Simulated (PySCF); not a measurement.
Gas-phase reaction: 3 CH2F2 + CH3Cl → CClF3 + 3 CH3F

Method: PySCF energies plus ideal-gas RRHO corrections (1 bar). The comparison is the NASA 1993 polynomial table, which mixes measured and estimated data. † marks an energy on the PBE0/def2-TZVP geometry and frequencies; other levels use their own. All species are closed-shell singlets. The harmonic model lacks anharmonicity and excited electronic states, which grow with temperature; levels with a mode under 35 cm⁻¹ are left out. The table's entry may be an old estimate for CH2F2, CClF3, CH3F (not checked at source).

log10 K (1 bar standard state):

| T (K) | table | BLYP/def2-TZVP† | HF/def2-TZVP† | PBE0/def2-QZVP† | PBE0/def2-SVP† | PBE0/def2-TZVP |
|---|---|---|---|---|---|---|
| 600 | -2.6 | -2.8 | -3.7 | -2.6 | -1.6 | -2.6 |
| 800 | -2.2 | -2.3 | -2.9 | -2.1 | -1.4 | -2.1 |
| 1200 | -1.7 | -1.8 | -2.2 | -1.6 | -1.1 | -1.6 |
| 2000 | -1.3 | -1.3 | -1.6 | -1.2 | -0.9 | -1.2 |
| 2500 | -1.1 | -1.2 | -1.4 | -1.1 | -0.9 | -1.1 |
Ten kJ in ΔG° is worth 0.87 decades in K at 600 K and 0.21 at 2500 K.
